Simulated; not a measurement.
This concerns the energy change on adding O to slab B from O2 (gas). Reaction: cell B + 1/2 O2 (gas) → cell A. A negative value means that the right-hand side lies lower.

Cell A: a slab of HfN (rock salt, Fm-3m) cut along (100), 9 atoms, oblique cell of 3.22 × 4.55 Å (10.3 Å²), symmetry P4mm, 9.3 Å thick under 15 Å of vacuum, in-plane vectors held at the crystal's; planes from bottom to top: HfN × 3 | N | Hf | O, its two faces unlike (dipole correction applied); added, foreign or displaced atoms, above the top plane: O bound to 1 Hf at 1.75 Å; partly filled levels (a metallic host or states in the gap) with PBE; against B it holds O more, on a cell with two atoms a plane; spin state with PBE: run without spin, k-point mesh 13×9×1.
```
Hf4N4O
1.0
    3.21593     0.00000     0.00000
   -3.21593     3.21593     0.00000
    0.00000     0.00000    24.68689
Hf N O
4 4 1
Direct
  0.00000   0.00000   0.40945
  0.00000   0.50000   0.32215
  0.00000   0.00000   0.61940
  0.00000   0.50000   0.51080
  0.00000   0.00000   0.31396
  0.00000   0.50000   0.41213
  0.00000   0.00000   0.50123
  0.00000   0.50000   0.59427
  0.00000   0.00000   0.69039
```

Cell B: a slab of HfN (rock salt, Fm-3m) cut along (100), 8 atoms, oblique cell of 3.22 × 4.55 Å (10.3 Å²), symmetry P4/nmm, 6.9 Å thick under 16 Å of vacuum, in-plane vectors held at the crystal's; planes from bottom to top: HfN × 4; all atoms within 0.5 Å of the crystal's sites, so no reconstruction; partly filled levels (a metallic host or states in the gap) with PBE; spin state with PBE: run without spin, k-point mesh 13×9×1.
```yaml
crystal:
  lattice:
    - [3.21593, 0.00000, 0.00000]
    - [-3.21593, 3.21593, 0.00000]
    - [0.00000, 0.00000, 22.82201]
  atoms:
    - { symbol: Hf, position: [0.00000, 0.00000, 0.45178] }
    - { symbol: Hf, position: [0.00000, 0.50000, 0.35510] }
    - { symbol: Hf, position: [0.00000, 0.00000, 0.64490] }
    - { symbol: Hf, position: [0.00000, 0.50000, 0.54822] }
    - { symbol: N, position: [0.00000, 0.00000, 0.34855] }
    - { symbol: N, position: [0.00000, 0.50000, 0.44830] }
    - { symbol: N, position: [0.00000, 0.00000, 0.55170] }
    - { symbol: N, position: [0.00000, 0.50000, 0.65145] }
```

Reference: an isolated O2 molecule (triplet) in a box of 11 × 11 × 13 Å.

Plane-wave PAW calculations with the program, its default PAW set, cutoff 420 eV. The structures are at rest with PBE, within the held lattices. Neutral cells; Fermi-Dirac smearing of at most 0.05 eV in the solids, energies taken to zero width. A dispersion term (D3(BJ), or D4 for r2SCAN) was computed beside these levels and is taken off wherever the name lacks it. Nuclei at rest; no vibrational terms. No structure search was made; lower ones may exist. The runs are scalar-relativistic, without spin-orbit coupling. No correction for cell size. Cell A has symmetry P4mm and got no random move, so less symmetric positions, which may lie lower, weren't tried.

### Question
Predict the value from PBE.

### Answer
-2.07 eV, for cell B + 1/2 O2 (gas) → cell A.
